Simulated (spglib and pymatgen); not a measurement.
This cell was written in a non-standard basis with a shifted origin.

```
Ca3WO6
1.0
    8.28838    -6.41487     4.62431
   -7.74802    11.99172    -4.56410
    3.04537    -5.93496     7.22756
Ca O W
6 12 2
Direct
  0.25849   0.77752   0.67533
  0.08812   0.55176   0.87834
  0.03964   0.00328   0.36154
  0.47734   0.55176   0.98912
  0.75849   0.77752   0.67533
  0.42886   0.00328   0.47232
  0.09953   0.94254   0.94930
  0.41745   0.61250   0.40136
  0.30787   0.38536   0.45876
  0.59219   0.16968   0.00882
  0.92479   0.38536   0.34184
  0.20911   0.16968   0.89190
  0.78984   0.03382   0.82562
  0.26949   0.61250   0.04932
  0.77724   0.52122   0.97494
  0.24749   0.94254   0.30134
  0.73974   0.03382   0.37572
  0.72714   0.52122   0.52504
  0.75849   0.27752   0.17533
  0.25849   0.27752   0.17533
```

Q: Determine the space group and list the independent atoms.

A: Monoclinic, point group 2/m, Pearson symbol mP20; the primitive cell holds 20 atoms. Sites, in one of the equivalent choices of origin:

Space group P2₁/c (No. 14); a = 5.603 Å, b = 5.873 Å, c = 9.835 Å, α = γ = 90.00°, β = 124.25°

| atom | site | symmetry | x | y | z |
|---|---|---|---|---|---|
| Ca | 2b | -1 | 0.5000 | 0.5000 | 0.5000 |
| Ca | 4e | 1 | 0.2742 | 0.0554 | 0.2584 |
| W | 2c | -1 | 0.0000 | 0.0000 | 0.5000 |
| O | 4e | 1 | 0.1078 | 0.4415 | 0.2250 |
| O | 4e | 1 | 0.2437 | 0.7751 | 0.0747 |
| O | 4e | 1 | 0.3350 | 0.3240 | 0.0500 |

The structure is the DFT-relaxed one (GGA, GGA+U or r2SCAN) of Materials Project entry mp-779906. Analysis: spglib and pymatgen, 0.01 Å.
